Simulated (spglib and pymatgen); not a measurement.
## Sr(GePd)2 in I4/mmm

Space group I4/mmm (No. 139); a = 4.4020 Å, b = 4.4020 Å, c = 10.2815 Å, α = 90.00°, β = 90.00°, γ = 90.00°

```tsv
atom	site	symmetry	x	y	z
Sr	2a	4/mmm	0.0000	0.0000	0.0000
Ge	4e	4mm	0.0000	0.0000	0.3703
Pd	4d	-4m2	0.0000	0.5000	0.2500
```

The cell is strained by +2 % along [110]; perpendicular directions and fractional coordinates are kept.

Task: What space group results, and how do the sites split?

Result: Orthorhombic, point group mmm (order 8, from 16), Pearson symbol oF20. Geometry alone; nothing is said of energy. Sites in one of the equivalent settings:

Space group Fmmm (No. 69); a = 6.2253 Å, b = 6.3498 Å, c = 10.2815 Å, α = β = γ = 90.00°

```tsv
atom	site	symmetry	x	y	z
Sr	4a	mmm	0.0000	0.0000	0.0000
Ge	8i	mm2	0.0000	0.0000	0.3703
Pd	8f	222	0.2500	0.2500	0.2500
```

Coordinates from mp-978986 of the Materials Project (computed, not measured). Analysis: spglib and pymatgen, 0.01 Å.
